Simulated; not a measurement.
Computed with frozen-core CCSD(T)/def2-TZVPP // PBE-D3(BJ)/def2-TZVP.

Input for the program:
```yaml
crystal:
  periodic: [false, false, false]
  atoms:
    - { symbol: F, position_ang: [-0.538221, 1.461803, -0.413252] }
    - { symbol: Si, position_ang: [-0.071585, 0.003779, -0.00166] }
    - { symbol: F, position_ang: [-0.654884, -1.028034, -1.054331] }
    - { symbol: F, position_ang: [-0.675788, -0.335043, 1.424219] }
    - { symbol: Cl, position_ang: [1.940481, -0.102506, 0.045025] }
basis:
  gaussian: { orbitals: def2-TZVPP }
correlation:
  method: ccsd_t
```

Output:

```
Functional definition: HF
1121 factors; integrals over basis functions are off by at most 9.1e-4 eV
mean field evaluation 1: about -28492.2509 eV, gradient 4.2e1 eV
mean field evaluation 2: about -28492.4429 eV, gradient 4.3e1 eV
mean field evaluation 4: about -28495.3096 eV, gradient 1.9e0 eV
mean field evaluation 8: about -28495.3469 eV, gradient 1.5e-1 eV
mean field evaluation 16: about -28494.0765 eV, gradient 2.7e1 eV
mean field -28495.34696196 eV, -1047.1846860122 hartree, gradient 3.4e-6 eV, S^2 0.000000; 0 other end points of the search recorded, 0 dependent functions left out
13 core orbitals not correlated
reference -28495.34696196 eV, -1047.1846860122 hartree; 16, 16 occupied and 148, 148 virtual orbitals, 1121 factors
second order -28.40090797 eV of doubles, -0.00000000 eV of singles
cycle   1  -28.20339180 eV  change    2.0e-1 eV  update   1.0e-1
cycle   2  -28.72083145 eV  change   -5.2e-1 eV  update   2.8e-2
cycle   3  -28.84085019 eV  change   -1.2e-1 eV  update   1.3e-2
cycle   4  -28.82395684 eV  change    1.7e-2 eV  update   2.5e-3
cycle   5  -28.82196217 eV  change    2.0e-3 eV  update   9.2e-4
cycle   6  -28.82261438 eV  change   -6.5e-4 eV  update   2.4e-4
cycle   7  -28.82245603 eV  change    1.6e-4 eV  update   7.4e-5
cycle   8  -28.82241054 eV  change    4.5e-5 eV  update   1.6e-5
cycle   9  -28.82241325 eV  change   -2.7e-6 eV  update   5.5e-6
perturbative correction -0.90985617 eV, -0.0334365974 hartree
Total energy: -28525.07923138 eV, -1048.2773267602 hartree
```

Cost: very roughly 40 core-seconds.
